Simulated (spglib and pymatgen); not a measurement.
**Tm5Co19P12 in P-62m**

Space group P-62m (No. 189); a = b = 11.8262 Å, c = 3.6429 Å, α = β = 90.00°, γ = 120.00°

```tsv
atom	site	symmetry	x	y	z
Tm	2c	-6..	0.3333	0.6667	0.0000
Tm	3g	m2m	0.1877	0.1877	0.5000
Co	6j	m..	0.1775	0.3772	0.0000
Co	3f	m2m	0.0000	0.4465	0.0000
Co	6k	m..	0.1255	0.6418	0.5000
Co	3g	m2m	0.7156	0.7156	0.5000
Co	1a	-62m	0.0000	0.0000	0.0000
P	3f	m2m	0.0000	0.6328	0.0000
P	6k	m..	0.1669	0.4804	0.5000
P	3f	m2m	0.0000	0.1788	0.0000
```

Task: Do the factor-group analysis of the Γ-point phonons.

Result: Point group -6m2, 36 atoms in the primitive cell, 108 modes. Γ = 11A1' + 11A2' + 25E' + 4A1'' + 10A2'' + 11E''. Acoustic: E' + A2''. IR active: 24E' + 9A2''. Raman active: 11A1' + 24E' + 11E''. Silent: 11A2' + 4A1''. (Labels as in phonopy's character tables, standard setting.)

Structure: Materials Project mp-1216929, relaxed with DFT. Analysis: spglib and pymatgen, 0.01 Å.
